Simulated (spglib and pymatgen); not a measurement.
## LaSi2Rh3 in P6/mmm

Space group P6/mmm (No. 191); a = b = 5.6201 Å, c = 3.6453 Å, α = β = 90.00°, γ = 120.00°

```csv
atom,site,symmetry,x,y,z
La,1a,6/mmm,0.0000,0.0000,0.0000
Si,2c,-6m2,0.3333,0.6667,0.0000
Rh,3g,mmm,0.5000,0.5000,0.5000
```

In a 2×2×2 supercell of the conventional cell, repeated periodically, the La atom at (0.0000, 0.0000, 0.0000) of the first cell is removed; no atom relaxes.

### Question
What space group results, and how do the sites split?

### Answer
Hexagonal, point group 6/mmm (order 24, from 24), Pearson symbol hP47. (No energy is implied.) Sites in one of the equivalent settings:

Space group P6/mmm (No. 191); a = 11.2402 Å, b = 11.2402 Å, c = 7.2906 Å, α = 90.00°, β = 90.00°, γ = 120.00°

```csv
atom,site,symmetry,x,y,z
La,1b,6/mmm,0.0000,0.0000,0.5000
La,3f,mmm,0.0000,0.5000,0.0000
La,3g,mmm,0.5000,0.5000,0.5000
Si,6l,mm2,0.1667,0.3333,0.0000
Si,6m,mm2,0.1667,0.3333,0.5000
Si,2c,-6m2,0.3333,0.6667,0.0000
Si,2d,-6m2,0.3333,0.6667,0.5000
Rh,12n,..m,0.2500,0.2500,0.2500
Rh,12o,.m.,0.2500,0.5000,0.2500
```

Structure: Materials Project mp-29726, relaxed with DFT. Analysis: spglib and pymatgen, 0.01 Å.
